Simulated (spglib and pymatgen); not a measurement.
```
CELL_PARAMETERS angstrom
     -2.72635     2.72635     5.14363
      2.72635    -2.72635     5.14363
      2.72635     2.72635    -5.14363
ATOMIC_POSITIONS crystal
  Mn 0.25000 0.75000 0.50000
  Ga 0.75000 0.25000 0.50000
  Ga 0.50000 0.50000 0.00000
  S  0.37923 0.87918 0.02051
  S  0.12082 0.14133 0.50005
  S  0.85867 0.35872 0.97949
  S  0.64128 0.62077 0.49995
```

### Question
Compute the reciprocal basis b1, b2, b3 (a_i·b_j = 2π δ_ij).

### Answer
rows in 1/Å:
```
0.0000  1.1523  0.6108
1.1523  0.0000  0.6108
1.1523  1.1523  0.0000
```

Zone volume 1.622 Å⁻³.

### Question
How many irreducible k-points remain of a Γ-centred 9×9×9 mesh, with time reversal?

### Answer
105 of 729.

### Question
Give a standard band path and its points in this reciprocal basis.

### Answer
Several could match; the one computed here: the path of Hinuma et al. (seekpath, lattice type tI2): Γ–X, X–P, P–N, N–Γ, Γ–M, M–S, S_0–Γ, X–R, G–M.

| point | k1 | k2 | k3 |
|---|---|---|---|
| Γ | 0.0000 | 0.0000 | 0.0000 |
| X | 0.0000 | 0.0000 | 0.5000 |
| P | 0.2500 | 0.2500 | 0.2500 |
| N | 0.0000 | 0.5000 | 0.0000 |
| M | 0.5000 | 0.5000 | -0.5000 |
| S | 0.3202 | 0.6798 | -0.3202 |
| S_0 | -0.3202 | 0.3202 | 0.3202 |
| R | -0.1405 | 0.1405 | 0.5000 |
| G | 0.5000 | 0.5000 | -0.1405 |

Coordinates from mp-20025 of the Materials Project (computed, not measured). By spglib and pymatgen, symprec 0.01 Å.
